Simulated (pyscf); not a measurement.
This saddle point was located with ωB97X-D3(BJ)/def2-SVP in PySCF.

```
Si
O 1 1.6626
H 2 0.9631 1 117.42
H 1 1.4848 2 106.79 3 179.95
H 1 1.4948 4 111.74 2 -123.28
Cl 1 2.4108 4 108.96 5 -117.21
H 6 1.4856 5 153.66 1 178.81
```
Charge 0, spin multiplicity 2.

Surface: doublet, charge 0. Lowest wavenumbers (cm⁻¹): 709i, 104, 235, 283, 370.

### Question
Which two sides does it connect, and which bonds change?

### Answer
HO–SiH₂–Cl + H• ⇌ HO–SiH₂• + HCl, an atom transfer read from left to right: Cl–Si broken and Cl–H formed. At CCSD(T)/def2-TZVPP + ΔMP2(QZVPP) it lies +23.9 kcal/mol from the left side and +14.2 kcal/mol from the right (each side as separated species at their lowest minima found). One saddle was located; it need not be the lowest between these sides. The angle at the transferred Cl is 179°. The CCSD(T) − MP2 part came from the unnamed code, without density fitting, on the same reference.
